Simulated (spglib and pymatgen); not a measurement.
Sr(GeRh)2 structure problem

Sr(GeRh)₂: tetragonal, a = 4.1984 Å, b = 4.1984 Å, c = 10.8404 Å, α = 90.00°, β = 90.00°, γ = 90.00°.

Q: Compute d for (-2 -1 3) and (321) and their interplanar angle.

A: d(-2 -1 3) = 1.666 Å, d(321) = 1.158 Å, angle between normals 145.7°; both lie in the zone [-7 11 -1].

Q: Give the spacings of the planes (1 1 -2) and (011) and the angle between them.

A: d(1 1 -2) = 2.604 Å, d(011) = 3.915 Å, angle between normals 66.1°; both lie in the zone [3 -1 1].

Q: Compute d for (-2 3 0) and (1 1 -2) and their interplanar angle.

A: d(-2 3 0) = 1.164 Å, d(1 1 -2) = 2.604 Å, angle between normals 80.1°; both lie in the zone [-6 -4 -5].

Coordinates from mp-10697 of the Materials Project (computed, not measured). Analysis: spglib and pymatgen, 0.01 Å.
